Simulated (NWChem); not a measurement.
|  | SMILES | formula | geometry optimised at |
|---|---|---|---|
| A | O[SiH](O)[SiH2]F | Si2H5O2F | PBE0/def2-SVP |
| B | CCOCC | C4H10O | PBE-D3(BJ)/def2-SVP |
| C | O=C=[N][GaH2] | CH2GaNO | B3LYP/6-31G* (spherical d) |
| D | [SiH3]C=C=CCl | C3H5ClSi | PBE0/def2-SVP |

Rank by dipole moment, lowest first, as NWChem gives it at B3LYP/6-311G**. Flexible species stand in one conformer each, which need not be the lowest.

B (1.17 D), D (1.68 D), C (2.79 D), A (3.38 D)
